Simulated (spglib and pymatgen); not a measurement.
The cell below is in an arbitrary setting: basis, origin, orientation and order of atoms are not standard.

```cif
data_Er4Ga12Pt
_chemical_formula_sum 'Er4 Ga12 Pt1'
_space_group_name_H-M_alt 'P 1'
_space_group_IT_number 1
_cell_length_a 8.50084
_cell_length_b 7.36194
_cell_length_c 8.50084
_cell_angle_alpha 125.264
_cell_angle_beta 90.000
_cell_angle_gamma 54.736
loop_
_space_group_symop_operation_xyz
  'x, y, z'
loop_
_atom_site_label
_atom_site_type_symbol
_atom_site_fract_x
_atom_site_fract_y
_atom_site_fract_z
_atom_site_occupancy
Er1 Er 0.83147 0.78041 0.99959 1
Er2 Er 0.33147 0.78041 0.99959 1
Er3 Er 0.33147 0.78041 0.49959 1
Er4 Er 0.83147 0.78041 0.49959 1
Ga1 Ga 0.08147 0.28041 0.49959 1
Ga2 Ga 0.53346 0.87643 0.29760 1
Ga3 Ga 0.53346 0.28041 0.99959 1
Ga4 Ga 0.33147 0.28041 0.24959 1
Ga5 Ga 0.33147 0.28041 0.74959 1
Ga6 Ga 0.58147 0.78041 0.74959 1
Ga7 Ga 0.83147 0.28041 0.29760 1
Ga8 Ga 0.12948 0.28041 0.99959 1
Ga9 Ga 0.12948 0.68439 0.70158 1
Ga10 Ga 0.08147 0.78041 0.24959 1
Ga11 Ga 0.83147 0.28041 0.70158 1
Ga12 Ga 0.58147 0.28041 0.49959 1
Pt1 Pt 0.83147 0.28041 0.99959 1
```

Problem. Find the space group, the conventional cell and the occupied Wyckoff positions.

Solution. Cubic, point group m-3m, Pearson symbol cI34; the primitive cell holds 17 atoms. Sites, in one of the equivalent choices of origin:

Space group Im-3m (No. 229); a = 8.501 Å, b = 8.501 Å, c = 8.501 Å, α = 90.00°, β = 90.00°, γ = 90.00°

```csv
atom,site,symmetry,x,y,z
Er,8c,.-3m,0.2500,0.2500,0.2500
Ga,12e,4m.m,0.0000,0.0000,0.2980
Ga,12d,-4m.2,0.0000,0.2500,0.5000
Pt,2a,m-3m,0.0000,0.0000,0.0000
```

Coordinates from mp-1212821 of the Materials Project (computed, not measured). Analysis: spglib and pymatgen, 0.01 Å.
